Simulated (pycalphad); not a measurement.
CALPHAD calculation (pycalphad, COST 507 light-alloy database (1999)), 1 atm. The data set is of 1999 and partly superseded. Phase fractions are per mole of atoms.

Task: Give the equilibrium state of Sn-7.786Zr (wt.%) at 727 °C.

Result: 
```
T = 1000.00 K, P = 101325 Pa, N = 1 mol of atoms
G = -88583 J/mol, H = 3279 J/mol, S = 91.86 J/(mol K)  (SER reference)
chemical potentials (J/mol): Sn -73412, Zr -226658
phase             fraction      x(Sn)      x(Zr)
LIQUID              0.7938     0.9619     0.0381
SN2ZR               0.2062     0.6667     0.3333
```

Task: Give the equilibrium state of Sn-7.786Zr (wt.%) at 227 °C.

Result: bct (Sn), fraction 0.703, with no Zr wt.%; SN2ZR, fraction 0.297, with 27.8 Zr wt.%.

Database names, with the compositions (at.%) that they take in these runs: SN2ZR: Sn 67 Zr 33. An entry "none" or "no" means that the model of the phase leaves that element out.
